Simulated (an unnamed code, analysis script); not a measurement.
## Linear V chain, spacing 2.342 Å: magnetic anisotropy by several levels: cost of one run

unnamed code; unnamed-code DFT on spinors with self-consistent spin-orbit coupling, moments typed along an axis; LDA, PAW set soft_1; PAW set soft_1. The cell holds 1 atom.

input.yaml

```yaml
crystal:
  lattice:
    - [12.0, 0.0, 0.0]
    - [0.0, 12.0, 0.0]
    - [0.0, 0.0, 2.342]
  atoms:
    - { symbol: V, position: [0.5, 0.5, 0.0], spin: 1.48, spin_axis: [0.0, 0.0, 1.0] }
kpoints:
  mp_grid: { grid: [1, 1, 60] }
hamiltonian:
  xc: lda
  pseudopotentials: { kind: paw_fr, paw: { folder: soft_1 }, xc_functional: pbe }
scf:
  occupations: { method: fermi_dirac, width: 0.1 }
  max_iter: 120
  convergence: { dr2_threshold: 1.0e-08 }
  lower_state_search: "off"
basis:
  ecutwfc: 420.0
magnetization:
  noncollinear: true
  spin_orbit: true
output:
  hubbard: { sites: [{ species: V, l: d }] }
```

On the command line:

```console
dft run input.yaml --threads 1 --pin off --max-ram 2048MiB --backend cpu --events-out ev --progress --plain --runs-dir out
```

For reference, a run of the same kind (1 atom, 16 k-points, 22 bands, 6,551 plane waves and two-component spinors; 23 SCF cycles) took 90 s and 0.77 GiB on the same hardware.

**Question.** How long does this run take on 1 thread of Arm Neoverse V1, shared host, and how much memory does it need?

A cutoff of 420 eV is a sphere of radius 10.5 Å⁻¹, so a cell of 337 Å³ holds about V·G³/6π² = 6,591 plane waves. Symmetry cuts the 1×1×60 mesh from 60 to 31 points. The run has 31 k-points, 22 bands, 6,551 plane waves and two-component spinors. Taking the work of a cycle as k-points × spins × bands × plane waves, that is 1.9 times the reference, or 2.9 min at the reference's 23 cycles. The run needed as many. One copy of the wavefunctions takes 0.13 GiB at 16 bytes a coefficient, against 0.069 GiB in the reference; grids, projectors and work arrays come on top. Measured: about 2.6 min, with a peak of 0.88 GiB. The estimate holds within 25 %.

[Logs and program files are shortened in this print: banners, set-up blocks, solver, clock and traceback lines can be left out without a mark of their own.]

[Logs are printed without paths, hosts, clocks, repeated set-up lines and the standing remarks that a program may print on its own settings, such as how far it seeks lower states.]

[Hosts, paths, dates, database ids (printed as entryN), source tags and the programs' standing remarks are cut or masked in the printed files.]
